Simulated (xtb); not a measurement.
C3H7O, doublet, geometry from GFN2-xTB. Base run: GFN1-xTB run with xtb.

Geometry (Å):
```xyz
11

O     -0.0589     1.3563    -0.1132
C     -0.0286     0.0257     0.3544
H      0.8206     1.7392    -0.0273
H      0.1401     0.0252     1.4532
C     -1.3203    -0.6141     0.0603
C      1.1480    -0.7588    -0.2726
H      1.0510    -0.7522    -1.3553
H     -2.0374    -0.1009    -0.5450
H      2.0975    -0.3019     0.0029
H     -1.5326    -1.5899     0.4463
H      1.1380    -1.7863     0.0784
```
Charge 0, spin multiplicity 2.
All else is at xtb's defaults.
Base energy -14.73232 Eh.

Each row names what was changed in the base input (with any setting that the change needs).

```
change                         ΔE vs base (eV)  SCF cycles  dipole (D)
-----------------------------  ---------------  ----------  ----------
base                                      0.00           9        2.72
charge = 1; multiplicity = 3             16.10          12           -
charge = 0; multiplicity = 4              9.55          20        1.11
charge = 0; multiplicity = 6             20.27          23        0.96
charge = -1; multiplicity = 1            -5.32          10           -
charge = 1; multiplicity = 1             13.46          12           -
charge = 2; multiplicity = 2             36.04          12           -
```

All states are at the same geometry, so the differences are vertical. In GFN-xTB differences between charges lack an empirical shift and aren't ionisation energies, and spin states lack spin polarisation.
